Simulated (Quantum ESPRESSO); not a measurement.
Worked example: self-consistent single point of SrIn₃ (Pm-3m, 4 atoms in the cell) in Quantum ESPRESSO

Level of theory: PBEsol, PseudoDojo standard norm-conserving (PBESOL) pseudopotentials (plane waves; Quantum ESPRESSO 7.5).

This input was run:

```fortran
&CONTROL
    calculation = 'scf'
    prefix = 'scf'
    outdir = './out'
    pseudo_dir = './'
    verbosity = 'high'
    tprnfor = .true.
    tstress = .true.
/
&SYSTEM
    ibrav = 1
    celldm(1) = 9.20309662
    nat = 4
    ntyp = 2
    ecutwfc = 70
    occupations = 'smearing'
    smearing = 'fermi-dirac'
    degauss = 0.0099958
/
&ELECTRONS
    conv_thr = 1.0e-11
    mixing_beta = 0.5
/
ATOMIC_SPECIES
Sr    87.6200  Sr.upf
In   114.8180  In.upf
ATOMIC_POSITIONS {angstrom}
Sr    0.00000000    0.00000000    0.00000000
In    0.00000000    2.43503450    2.43503450
In    2.43503450    0.00000000    2.43503450
In    2.43503450    2.43503450    0.00000000
K_POINTS {automatic}
7 7 7  0 0 0
```

Log, with long lists cut:

```
     G-vector sticks info
     --------------------
     sticks:   dense  smooth     PW     G-vecs:    dense   smooth      PW
     Sum        1885    1885    517                61565    61565    9093

     bravais-lattice index     =            1
     lattice parameter (alat)  =       9.2031  a.u.
     unit-cell volume          =     779.4746 (a.u.)^3
     number of atoms/cell      =            4
     number of atomic types    =            2
     number of electrons       =        49.00
     number of Kohn-Sham states=           30
     kinetic-energy cutoff     =      70.0000  Ry
     charge density cutoff     =     280.0000  Ry
     scf convergence threshold =      1.0E-11
     mixing beta               =       0.5000
     number of iterations used =            8  plain     mixing
     Exchange-correlation= PBESOL
                           (   1   4  10   8   0   0   0)

     crystal axes: (cart. coord. in units of alat)
               a(1) = (   1.000000   0.000000   0.000000 )
               a(2) = (   0.000000   1.000000   0.000000 )
               a(3) = (   0.000000   0.000000   1.000000 )

     reciprocal axes: (cart. coord. in units 2 pi/alat)
               b(1) = (  1.000000  0.000000  0.000000 )
               b(2) = (  0.000000  1.000000  0.000000 )
               b(3) = (  0.000000  0.000000  1.000000 )

     ./Sr.upf
     Pseudo is Norm-conserving + core correction, Zval = 10.0
     Using radial grid of 1834 points,  6 beta functions with:

     ./In.upf
     Pseudo is Norm-conserving + core correction, Zval = 13.0
     Using radial grid of 1940 points,  6 beta functions with:

     atomic species   valence    mass     pseudopotential
     Sr               10.00    87.62000     Sr( 1.00)
     In               13.00   114.81800     In( 1.00)

     48 Sym. Ops., with inversion, found

     point group O_h (m-3m)
     there are 10 classes
   Cartesian axes

     site n.     atom                  positions (alat units)
         1        Sr     tau(   1) = (   0.0000000   0.0000000   0.0000000  )
         2        In     tau(   2) = (   0.0000000   0.5000000   0.5000000  )
         3        In     tau(   3) = (   0.5000000   0.0000000   0.5000000  )
         4        In     tau(   4) = (   0.5000000   0.5000000   0.0000000  )

   Crystallographic axes

     site n.     atom                  positions (cryst. coord.)
         1        Sr     tau(   1) = (  0.0000000  0.0000000  0.0000000  )
         2        In     tau(   2) = (  0.0000000  0.5000000  0.5000000  )
         3        In     tau(   3) = (  0.5000000  0.0000000  0.5000000  )
         4        In     tau(   4) = (  0.5000000  0.5000000  0.0000000  )

     number of k points=    20  Fermi-Dirac smearing, width (Ry)=  0.0100
                       cart. coord. in units 2pi/alat
        k(    1) = (   0.0000000   0.0000000   0.0000000), wk =   0.0058309
        k(    2) = (   0.0000000   0.0000000   0.1428571), wk =   0.0349854
        k(    3) = (   0.0000000   0.0000000   0.2857143), wk =   0.0349854
   [... 17 lines left out ...]

     Dense  grid:    61565 G-vectors     FFT dimensions: (  50,  50,  50)

     Initial potential from superposition of free atoms

     starting charge      48.9817, renormalised to      49.0000

     Self-consistent Calculation

     iteration #  1     ecut=    70.00 Ry     beta= 0.50
     Davidson diagonalization with overlap

---- Real-time Memory Report at c_bands before calling an iterative solver
           150 MiB given to the printing process from OS
           116 MiB allocation reported by mallinfo(arena+hblkhd)
------------------
     ethr =  1.00E-02,  avg # of iterations =  6.0

     Threshold (ethr) on eigenvalues was too large:
     Diagonalizing with lowered threshold

     Davidson diagonalization with overlap

---- Real-time Memory Report at c_bands before calling an iterative solver
           162 MiB given to the printing process from OS
           121 MiB allocation reported by mallinfo(arena+hblkhd)
------------------
     c_bands:  1 eigenvalues not converged
     ethr =  7.06E-05,  avg # of iterations =  9.9

     total energy              =    -466.27429070 Ry
     estimated scf accuracy    <       0.05080679 Ry

     iteration #  2     ecut=    70.00 Ry     beta= 0.50
     Davidson diagonalization with overlap

---- Real-time Memory Report at c_bands before calling an iterative solver
           166 MiB given to the printing process from OS
           137 MiB allocation reported by mallinfo(arena+hblkhd)
------------------
     ethr =  1.04E-04,  avg # of iterations =  2.6

     total energy              =    -466.28626910 Ry
     estimated scf accuracy    <       0.00277042 Ry

     iteration #  3     ecut=    70.00 Ry     beta= 0.50
     Davidson diagonalization with overlap

---- Real-time Memory Report at c_bands before calling an iterative solver
           168 MiB given to the printing process from OS
           139 MiB allocation reported by mallinfo(arena+hblkhd)
------------------
     c_bands:  1 eigenvalues not converged
     ethr =  5.65E-06,  avg # of iterations =  7.2

     total energy              =    -466.28662343 Ry
     estimated scf accuracy    <       0.00051512 Ry

   [... 5 blocks of this kind left out ...]

     iteration #  9     ecut=    70.00 Ry     beta= 0.50
     Davidson diagonalization with overlap

---- Real-time Memory Report at c_bands before calling an iterative solver
           178 MiB given to the printing process from OS
           150 MiB allocation reported by mallinfo(arena+hblkhd)
------------------
     ethr =  1.21E-12,  avg # of iterations =  3.6

     total energy              =    -466.28668881 Ry
     estimated scf accuracy    <          1.3E-11 Ry

     iteration # 10     ecut=    70.00 Ry     beta= 0.50
     Davidson diagonalization with overlap

---- Real-time Memory Report at c_bands before calling an iterative solver
           180 MiB given to the printing process from OS
           152 MiB allocation reported by mallinfo(arena+hblkhd)
------------------
     ethr =  1.00E-13,  avg # of iterations =  3.9

     End of self-consistent calculation

          k = 0.0000 0.0000 0.0000 (  7809 PWs)   bands (ev):

   -25.8241  -7.9166  -7.9166  -7.9166  -5.1464  -5.1464  -5.1464  -5.1245
    -5.0435  -5.0435  -4.9601  -4.9601  -4.9601  -4.8656  -4.8656  -4.8025
    -4.7546  -4.7546  -4.7546   1.1420   6.6099   6.6099   8.2985   8.2985
     8.2985  12.3638  12.8723  12.9388  12.9388  12.9389

     occupation numbers
     1.0000   1.0000   1.0000   1.0000   1.0000   1.0000   1.0000   1.0000
     1.0000   1.0000   1.0000   1.0000   1.0000   1.0000   1.0000   1.0000
     1.0000   1.0000   1.0000   1.0000   1.0000   1.0000   0.9995   0.9995
     0.9995   0.0000   0.0000   0.0000   0.0000   0.0000

          k = 0.0000 0.0000 0.1429 (  7717 PWs)   bands (ev):

   -25.8239  -7.9292  -7.9190  -7.9190  -5.1424  -5.1283  -5.1283  -5.1105
    -5.0395  -5.0321  -4.9640  -4.9557  -4.9557  -4.8744  -4.8653  -4.8117
    -4.7744  -4.7744  -4.7546   1.2883   5.8394   6.7113   8.3583   8.3583
     8.9359  11.5741  11.9223  11.9223  12.8268  12.8999

     occupation numbers
     1.0000   1.0000   1.0000   1.0000   1.0000   1.0000   1.0000   1.0000
     1.0000   1.0000   1.0000   1.0000   1.0000   1.0000   1.0000   1.0000
     1.0000   1.0000   1.0000   1.0000   1.0000   1.0000   0.9993   0.9993
     0.9524   0.0000   0.0000   0.0000   0.0000   0.0000

   [... 18 blocks of this kind left out ...]

     the Fermi energy is     9.3433 ev

!    total energy              =    -466.28668881 Ry
     estimated scf accuracy    <          1.2E-12 Ry
     smearing contrib. (-TS)   =      -0.01087408 Ry
     internal energy E=F+TS    =    -466.27581473 Ry

     The total energy is F=E-TS. E is the sum of the following terms:
     one-electron contribution =    -128.26075983 Ry
     hartree contribution      =      98.20939584 Ry
     xc contribution           =    -135.53400797 Ry
     ewald contribution        =    -300.69044278 Ry

     convergence has been achieved in  10 iterations

     Forces acting on atoms (cartesian axes, Ry/au):

     atom    1 type  1   force =     0.00000000    0.00000000    0.00000000
   [... zero for the other atoms too ...]

     Total force =     0.000000     Total SCF correction =     0.000000

          total   stress  (Ry/bohr**3)                   (kbar)     P=      -21.06
  -0.00014316   0.00000000   0.00000000          -21.06        0.00        0.00
   0.00000000  -0.00014316   0.00000000            0.00      -21.06        0.00
   0.00000000   0.00000000  -0.00014316            0.00        0.00      -21.06

   JOB DONE.
```

The run converged in 10 iterations.

The starting cell comes from a database of computed structures (which also holds hypothetical and non-ambient phases and stackings), without a prior relaxation at this level. Its lattice was rescaled by a random factor within 2.5 % of one.

Cost on one core of a shared machine: roughly 2 min.
